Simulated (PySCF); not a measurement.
Ligand exchange on a metal centre used in film growth or etching (W F-CH3). All species are isolated molecules in the gas phase. One relaxed conformer stands for each flexible species; it need not be the lowest.

Level of theory: PBE-D3(BJ)/def2-TZVP // r2SCAN-D4/def2-SVP (PySCF 2.14.0). 

```csv
species,charge on the central atom (Mulliken) (e),LUMO (eV),HOMO (eV)
0 of 6 F replaced by CH3,1.54,___,-10.65
1 of 6 F replaced by CH3 ([W(F)5(CH3)]),1.37,___,-8.26
2 of 6 F replaced by CH3 ([W(F)4(CH3)2]),1.29,___,-7.24
4 of 6 F replaced by CH3,1.06,-3.62,-6.73
```

Q: Fill in the missing entries.

A: 
- 0 of 6 F replaced by CH3, LUMO (eV): -5.25
- 1 of 6 F replaced by CH3 ([W(F)5(CH3)]), LUMO (eV): -4.87
- 2 of 6 F replaced by CH3 ([W(F)4(CH3)2]), LUMO (eV): -4.42
